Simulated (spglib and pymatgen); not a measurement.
## GdAl2: one structure

This cell was written in a non-standard basis with a shifted origin.

```cif
data_Al4Gd2
_chemical_formula_sum 'Al4 Gd2'
_space_group_name_H-M_alt 'P 1'
_space_group_IT_number 1
_cell_length_a 5.57511
_cell_length_b 5.57510
_cell_length_c 13.65616
_cell_angle_alpha 90.000
_cell_angle_beta 35.264
_cell_angle_gamma 60.000
loop_
_space_group_symop_operation_xyz
  'x, y, z'
loop_
_atom_site_label
_atom_site_type_symbol
_atom_site_fract_x
_atom_site_fract_y
_atom_site_fract_z
_atom_site_occupancy
Al1 Al 0.90472 0.00744 0.54625 1
Al2 Al 0.40472 0.00744 0.54625 1
Al3 Al 0.40472 0.50744 0.04625 1
Al4 Al 0.90472 0.50744 0.54625 1
Gd1 Gd 0.40472 0.00744 0.17125 1
Gd2 Gd 0.40472 0.00744 0.92125 1
```

Problem. Reduce this cell to its standard setting and name the space group.

Solution. Cubic, point group m-3m, Pearson symbol cF24, cubic Laves (MgCu2 type) structure; the primitive cell holds 6 atoms. Sites, in one of the equivalent choices of origin:

Space group Fd-3m, origin choice 1 (No. 227); a = b = c = 7.884 Å, α = β = γ = 90.00°

| atom | site | symmetry | x | y | z |
|---|---|---|---|---|---|
| Gd | 8b | -43m | 0.5000 | 0.5000 | 0.5000 |
| Al | 16c | .-3m | 0.1250 | 0.1250 | 0.1250 |

Structure: Materials Project mp-19923, relaxed with DFT. By spglib and pymatgen, symprec 0.01 Å.
